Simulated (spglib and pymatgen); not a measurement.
This cell was written in a non-standard basis with a shifted origin.

```yaml
crystal:
  lattice:
    - [7.08745, 0.00000, 0.00000]
    - [7.08745, 0.00000, -7.08745]
    - [7.08745, 7.08745, 0.00000]
  atoms:
    - { symbol: Mg, position: [0.01141, 0.53689, 0.21836] }
    - { symbol: Mg, position: [0.01141, 0.03689, 0.71836] }
    - { symbol: Mg, position: [0.01141, 0.03689, 0.21836] }
    - { symbol: Mg, position: [0.01141, 0.53689, 0.71836] }
    - { symbol: Te, position: [0.62419, 0.92411, 0.83114] }
    - { symbol: Te, position: [0.84975, 0.42411, 0.10558] }
    - { symbol: Te, position: [0.39863, 0.92411, 0.33114] }
    - { symbol: Te, position: [0.39863, 0.64967, 0.83114] }
    - { symbol: Te, position: [0.62419, 0.42411, 0.60558] }
    - { symbol: Te, position: [0.62419, 0.14967, 0.10558] }
    - { symbol: Te, position: [0.39863, 0.14967, 0.60558] }
    - { symbol: Te, position: [0.17307, 0.64967, 0.33114] }
```

Determine the space group and list the independent atoms.

Cubic, point group m-3, Pearson symbol cP12; the primitive cell holds 12 atoms. Sites, in one of the equivalent choices of origin:

Space group Pa-3 (No. 205); a = b = c = 7.0874 Å, α = β = γ = 90.00°

```json
[
 {"atom": "Mg", "site": "4a", "symmetry": ".-3.", "x": "0.0000", "y": "0.0000", "z": "0.0000"},
 {"atom": "Te", "site": "8c", "symmetry": ".3.", "x": "0.3872", "y": "0.3872", "z": "0.3872"}
]
```

Structure: Materials Project mp-2604, relaxed with DFT. Worked out with spglib and pymatgen to 0.01 Å.
